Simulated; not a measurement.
Bond stretch in SH (anion, charge -1), singlet.

Methods: RKS-PBE0 = restricted PBE0/aug-cc-pVQZ; RKS-PBE = restricted PBE/aug-cc-pVQZ; UKS-PBE0 = unrestricted PBE0/aug-cc-pVQZ; NEVPT2 = SC NEVPT2 on CASSCF(8,5)/aug-cc-pVQZ, frozen core; UKS-PBE = unrestricted PBE/aug-cc-pVQZ; NEVPT4(SD) = FIC NEVPT4(SD) on CASSCF(8,5)/aug-cc-pVQZ, frozen core; UCCSD(T) = CCSD(T) on UHF/aug-cc-pVQZ, frozen core run with an electronic-structure code; MRCISD+Q = FIC MRCISD+Q on CASSCF(8,5)/aug-cc-pVQZ, frozen core.

Cost and agreement with MRCISD+Q over the 23 points of the scan, with MRCISD+Q as yardstick. Costs are rough ratios of core time on shared cores, each with its mean field (Kohn-Sham runs search longer for lower solutions than correlated ones do); the miss is the largest difference from MRCISD+Q of the curve after the mean shift, in eV.

Question: Which of them comes closest to MRCISD+Q within 3 times the cost of the cheapest?

Answer: RKS-PBE, 0.579 eV off at most.

```tsv
level	relative cost	largest difference
RKS-PBE0	1	1.080
RKS-PBE	1	0.579
UKS-PBE0	5	0.243
NEVPT2	6	0.013
UKS-PBE	6	0.168
NEVPT4(SD)	9	0.005
UCCSD(T)	20	0.156
```

Costs within a factor of two of each other count as equal.

The restricted form behind RKS-PBE0, RKS-PBE keeps the bonding electrons paired and can't separate into open-shell fragments. Where the anion isn't bound against loss of the electron, the finite basis alone holds it. The unrestricted determinant behind UKS-PBE0 is spin-contaminated at 2.25 to 5.33 Å (<S²> up to 1.0, against 0.00 for a pure singlet). The unrestricted determinant behind UKS-PBE is spin-contaminated at 2.46 to 5.33 Å (<S²> up to 1.0, against 0.00 for a pure singlet). The unrestricted determinant behind UCCSD(T) is spin-contaminated at 2.03 to 5.33 Å (<S²> up to 1.0, against 0.00 for a pure singlet).
